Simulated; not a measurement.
A relaxation of the atoms of MgO (I4mm, 2 atoms in the cell) with the program.

Method: PBE (plane waves, PAW).

The change in words: one atom moved by 0.15 angstrom; relax: default → atoms; relax.f_tol: default → 0.05 eV/Å. Reference geometry:
```
MgO
1.0
    0.00000     2.09869     2.09869
    2.09869     0.00000     2.09869
    2.09869     2.09869     0.00000
Mg O
1 1
Direct
  0.00000   0.00000   0.00000
  0.50000   0.50000   0.50000
```

Reference input (self-consistent single point, DFT, PBE, plane waves, default PAW files): basis.ecutwfc = 420 eV; kpoints.mp_grid.grid = 10 10 10; hamiltonian.xc = pbe; hamiltonian.pseudopotentials = {kind: paw} (the program's default PAW files); scf.occupations.method = fermi_dirac; scf.occupations.width = 0.02 eV. This run's input differs from it in these lines:

```diff
@@ -6,3 +6,3 @@
   atoms:
-    - { symbol: Mg, position: [0.000000, 0.000000, 0.000000] }
+    - { symbol: Mg, position: [0.035737, 0.035737, -0.035737] }
     - { symbol: O, position: [0.500000, 0.500000, 0.500000] }
@@ -17,2 +17,4 @@
   occupations: { method: fermi_dirac, width: 0.02 eV }
+relax:
+  f_tol: 0.05
 output:
```

Log, with long lists cut:

```
   [... SCF lines of the steps left out ...]
relax step   1: F+E_penalty+E_count = -2494.05448678 eV  Δ(F+E_penalty+E_count) = +0.000e0 eV  max|allowed force component| = 9.983e-1 eV/Å  Δτ_max = 0.0000 Å  (6 SCF iters, dr2 threshold 6.25e-5 eV, accepted)
relax step   2: F+E_penalty+E_count = -2494.07728822 eV  Δ(F+E_penalty+E_count) = -2.280e-2 eV  max|allowed force component| = 7.922e-1 eV/Å  Δτ_max = 0.0128 Å  (6 SCF iters, dr2 threshold 6.23e-5 eV, accepted)
relax step   3: F+E_penalty+E_count = -2494.12413318 eV  Δ(F+E_penalty+E_count) = -4.684e-2 eV  max|allowed force component| = 4.530e-3 eV/Å  Δτ_max = 0.0618 Å  (6 SCF iters, dr2 threshold 3.92e-5 eV, accepted)
relax step   4: F+E_penalty+E_count = -2494.12413318 eV  Δ(F+E_penalty+E_count) = -1.694e-9 eV  max|allowed force component| = 4.527e-3 eV/Å  Δτ_max = 0.0000 Å  (6 SCF iters, accepted)
the relaxation is at rest under the 8 symmetry operations that the run kept from its start: a minimum is not shown …
Stability not checked: this state was not tested for a lower state beside it, because too few of the mixer's solves of this state at the end of the SCF gave a …
Free energy (F): -2494.124133 eV
Internal energy: -2494.124133 eV  (E = F + TS)
E sigma→0 (E₀):  -2494.124133 eV
Fermi energy:    10.701275 eV
--- Forces (eV/Å), atoms counted from 1 ---
  atom   1  Mg    -0.00000000     0.00000000    -0.00452664
  atom   2  O      0.00000000     0.00000000     0.00452697
   [... lines left out ...]
--- Relaxed structure (4 steps of the walk, 4 accepted, 0 SCFs on fresh bases) ---
  F+E_penalty+E_count = -2494.12413318 eV   max|allowed force component| = 4.527e-3 eV/Å
  atoms:
    - { symbol: Mg, position: [0.017962561171240666, 0.017962561171240666, -0.017962561171240666] }
    - { symbol: O, position: [0.5177744388287593, 0.5177744388287593, 0.4822255611712407] }
```

The run converged.  The full log also holds: “iter 2 did not close the SCF: its close was put off for the readings that it lacked (scf_convergence_deferred on its scf_iter line)”. The full log also holds: “iter 3 did not close the SCF: its close was put off for the readings that it lacked (scf_convergence_deferred on its scf_iter line)”.

Summary of the result:
```
Property                                                  Value
------------------------------------------------  -------------
Free energy E − TS (on the zero of these files)   -2494.1241 eV
Top of the valence band (on the code's own zero)        8.27 eV
Gap on the k-point mesh                                 4.85 eV
Pressure                                               6.48 GPa
Largest force (vector length)                        0.005 eV/Å
Relaxation steps                                              4
```

The starting cell has typed, rounded lattice constants, without a prior relaxation at this level. Its lattice was rescaled by up to half a per cent. For this run, on top of that: one atom moved by 0.15 angstrom. The relaxation keeps the symmetry of its start, so its end need not be a minimum. The program's pressure includes its estimate of the finite-basis (Pulay) stress. Without the estimate this run gives 5.87 GPa.

Keys are those of the program.
